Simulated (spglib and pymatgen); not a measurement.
Space group P2₁2₁2₁ (No. 19); a = 4.8931 Å, b = 7.4877 Å, c = 12.4446 Å, α = β = γ = 90.00°

```json
[
 {"atom": "Cu", "site": "4a", "symmetry": "1", "x": "0.0252", "y": "0.8811", "z": "0.0625"},
 {"atom": "Ni", "site": "4a", "symmetry": "1", "x": "0.5049", "y": "0.1285", "z": "0.2494"},
 {"atom": "Sb", "site": "4a", "symmetry": "1", "x": "0.0588", "y": "0.8750", "z": "0.3668"},
 {"atom": "S", "site": "4a", "symmetry": "1", "x": "0.2784", "y": "0.6292", "z": "0.0927"},
 {"atom": "S", "site": "4a", "symmetry": "1", "x": "0.2764", "y": "0.3774", "z": "0.2951"},
 {"atom": "S", "site": "4a", "symmetry": "1", "x": "0.2851", "y": "0.1291", "z": "0.0914"}
]
```

Problem. List the strongest reflections for Mo Kα radiation (λ = 0.71073 Å).

Solution. Simulated powder pattern, Mo Kα, λ = 0.71073 Å (kinematic, ideal powder, no thermal factors, no anomalous dispersion; the 30 strongest lines at most, above 1 %, up to 2θ = 45°):

```csv
2θ (°),d (Å),I/Imax (%),hkl
8.52,4.786,5.9,(012)
11.24,3.629,12,(013)
11.92,3.421,12,(112)
12.90,3.164,62,(103)
13.12,3.111,6.1,(004)
13.73,2.973,100,(120)
14.01,2.915,27,(113)
14.12,2.892,20,(121)
14.69,2.779,17,(023)
15.56,2.625,11,(104)
16.49,2.478,12,(114)
16.70,2.447,7.8,(200)
16.91,2.417,9.9,(123)
18.44,2.218,7.6,(105)
19.74,2.073,8.0,(025)
20.18,2.029,9.7,(213)
20.48,1.999,11,(016)
20.90,1.960,8.7,(133)
21.89,1.872,27,(040)
22.00,1.863,8.4,(214)
22.14,1.850,9.6,(116)
22.32,1.836,54,(223)
23.71,1.730,6.7,(017)
25.17,1.631,7.8,(117)
25.49,1.611,19,(143)
27.08,1.518,7.2,(303)
34.18,1.209,6.7,(160)
35.08,1.179,5.9,(343)
36.18,1.144,6.2,(327)
38.65,1.074,8.7,(263)
```

Coordinates from mp-1191203 of the Materials Project (computed, not measured). By spglib and pymatgen, symprec 0.01 Å.
